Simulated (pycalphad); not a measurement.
Computed with pycalphad from the COST 507 light-alloy database (1999), at 1 atm. No gas phase is included, though pure Zn would boil below 1450 K. The database dates from 1999; later assessments differ in places, in temperatures and in the compounds included. Diffusion is slow at the low end, where real alloys seldom reach equilibrium.

Molar enthalpy of Cu-81.2Zn (at.%) in equilibrium (SER reference):

```tsv
T (K)	H (kJ/mol)	phases
1450	36.39	liquid
1390	34.50	liquid
1330	32.62	liquid
1270	30.74	liquid
1210	28.87	liquid
1150	27.01	liquid
1090	25.15	liquid
1030	23.29	liquid
990	22.05	liquid
970	21.43	liquid
910	16.69	liquid + bcc
850	10.54	hcp + liquid
830	9.42	hcp
810	8.81	hcp
790	8.20	hcp
730	6.39	hcp
670	4.63	hcp
610	2.91	hcp
550	1.24	hcp
490	-0.40	hcp
430	-2.00	hcp
370	-3.57	hcp
```

Cooling from 970 K to 830 K, across the freezing range, releases 12.0 kJ/mol, or 185 J/g. The slope is 31 J/(mol K) in the liquid and 30 J/(mol K) just below the solidus, where it includes any heat of precipitation. Liquidus 963 K, solidus 837 K. Changes were sought between steps of 20 K, so a narrower field can be missed.

In Cu-Zn the hcp model also describes the ε phase near CuZn₄.
